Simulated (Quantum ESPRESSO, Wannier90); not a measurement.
## Fe₃RhN (anti-perovskite), plane waves to Wannier functions

```xyz
5
Lattice="3.8394 0.0000 0.0000 0.0000 3.8394 0.0000 0.0000 0.0000 3.8394" Properties=species:S:1:pos:R:3 pbc="T T T"
Fe     0.0000     1.9197     1.9197
Fe     1.9197     0.0000     1.9197
Fe     1.9197     1.9197     0.0000
Rh     0.0000     0.0000     0.0000
N      1.9197     1.9197     1.9197
```
Starting moments (μB, in the order of the record's atoms Fe Fe Fe Rh N): 4.0 4.0 4.0 1.0 0.0.

Structure: Materials Project mp-580234, symmetrised, not relaxed again. Not found in the COD (Crystallography Open Database) copy used; not checked further. Level: PBEsol, spinors with spin-orbit coupling, ferromagnetic start along z; pw.x of Quantum ESPRESSO at 72 Ry with PseudoDojo potentials, 4×4×4 k-points, Wannier90. Density: 12×12×12 mesh, cold smearing 0.01 Ry. Only the ferromagnetic state was computed; other magnetic orders were not tried.

A tight-binding model is made by disentanglement and projection with no localisation steps (num_iter = 0), so the 46 orbitals stay atom-like: hydrogen-like Fe: d; Rh: d; N: p, axes along x, y, z; frozen window up to 1.29 eV relative to the Fermi level. It follows pw.x to 48 meV rms for states up to 1.0 eV relative to the Fermi level. Matrix elements depend on this choice of orbitals and windows.

Task: What are the on-site energies relative to the Fermi level, and how fast do the hoppings decay?

Result: 
```json
[
 {"atom": "Fe1", "orbitals": "dz2↑", "energy (eV)": "-2.88"},
 {"atom": "Fe1", "orbitals": "dz2↓", "energy (eV)": "-0.39"},
 {"atom": "Fe1", "orbitals": "dxz↑ dxy↑", "energy (eV)": "-2.94"},
 {"atom": "Fe1", "orbitals": "dxz↓ dxy↓", "energy (eV)": "-0.27"},
 {"atom": "Fe1", "orbitals": "dyz↑", "energy (eV)": "-2.71"},
 {"atom": "Fe1", "orbitals": "dyz↓", "energy (eV)": "-0.34"},
 {"atom": "Fe1", "orbitals": "dx2-y2↑", "energy (eV)": "-3.19"},
 {"atom": "Fe1", "orbitals": "dx2-y2↓", "energy (eV)": "-1.13"},
 {"atom": "Fe2", "orbitals": "dz2↑", "energy (eV)": "-2.88"},
 {"atom": "Fe2", "orbitals": "dz2↓", "energy (eV)": "-0.39"},
 {"atom": "Fe2", "orbitals": "dxz↑", "energy (eV)": "-2.71"},
 {"atom": "Fe2", "orbitals": "dxz↓", "energy (eV)": "-0.34"},
 {"atom": "Fe2", "orbitals": "dyz↑ dxy↑", "energy (eV)": "-2.94"},
 {"atom": "Fe2", "orbitals": "dyz↓ dxy↓", "energy (eV)": "-0.27"},
 {"atom": "Fe2", "orbitals": "dx2-y2↑", "energy (eV)": "-3.19"},
 {"atom": "Fe2", "orbitals": "dx2-y2↓", "energy (eV)": "-1.13"},
 {"atom": "Fe3", "orbitals": "dz2↑", "energy (eV)": "-3.35"},
 {"atom": "Fe3", "orbitals": "dz2↓", "energy (eV)": "-1.50"},
 {"atom": "Fe3", "orbitals": "dxz↑ dyz↑", "energy (eV)": "-2.94"},
 {"atom": "Fe3", "orbitals": "dxz↓ dyz↓", "energy (eV)": "-0.26"},
 {"atom": "Fe3", "orbitals": "dx2-y2↑", "energy (eV)": "-2.72"},
 {"atom": "Fe3", "orbitals": "dx2-y2↓", "energy (eV)": "-0.03"},
 {"atom": "Fe3", "orbitals": "dxy↑", "energy (eV)": "-2.71"},
 {"atom": "Fe3", "orbitals": "dxy↓", "energy (eV)": "-0.34"},
 {"atom": "Rh4", "orbitals": "dz2↑ dx2-y2↑", "energy (eV)": "-2.05"},
 {"atom": "Rh4", "orbitals": "dz2↓", "energy (eV)": "-1.43"},
 {"atom": "Rh4", "orbitals": "dxz↑ dyz↑ dxy↑", "energy (eV)": "-2.14"},
 {"atom": "Rh4", "orbitals": "dxz↓ dyz↓ dxy↓", "energy (eV)": "-1.47"},
 {"atom": "Rh4", "orbitals": "dx2-y2↓", "energy (eV)": "-1.41"},
 {"atom": "N5", "orbitals": "pz↑ px↑ py↑", "energy (eV)": "-4.98"},
 {"atom": "N5", "orbitals": "pz↓ px↓ py↓", "energy (eV)": "-4.62"}
]
```

```csv
distance of the centres (Å),largest modulus (eV)
1–2,1.3
2–3,0.55
3–4,0.49
4–5,0.29
5–6,0.14
6–7,0.067
```
